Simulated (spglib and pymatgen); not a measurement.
**KTaCl$_{6}$ in C2/c**

Space group C2/c (No. 15); a = 11.957 Å, b = 6.217 Å, c = 12.024 Å, α = 90.00°, β = 101.72°, γ = 90.00°

```tsv
atom	site	symmetry	x	y	z
K	4e	2	0.0000	0.1018	0.7500
Ta	4d	-1	0.2500	0.2500	0.5000
Cl	8f	1	0.0803	0.4010	0.3938
Cl	8f	1	0.2863	0.0907	0.3327
Cl	8f	1	0.1461	0.0575	0.0329
```

Problem. Do the factor-group analysis of the Γ-point phonons.

Solution. Point group 2/m, 16 atoms in the primitive cell, 48 modes. Γ = 10Ag + 11Bg + 13Au + 14Bu. Acoustic: Au + 2Bu. IR active: 12Au + 12Bu. Raman active: 10Ag + 11Bg. Silent: none. (Labels as in phonopy's character tables, standard setting.)

Problem. Can this crystal be polar, piezoelectric or chiral, and how many independent tensor components has it?

Solution. Point group: 2/m
Centre of inversion: yes
Chiral (Sohncke) group: no
Spontaneous polarisation: forbidden
Dielectric tensor: 4 independent; non-zero ε11, ε22, ε33, ε13
Piezoelectric tensor: all zero
Elastic tensor: 13 independent; non-zero C11, C12, C13, C15, C22, C23, C25, C33, C35, C44, C46, C55, C66

(Cartesian frame: b along y, a along x; Voigt indices.)

Coordinates from mp-1211251 of the Materials Project (computed, not measured). By spglib and pymatgen, symprec 0.01 Å.
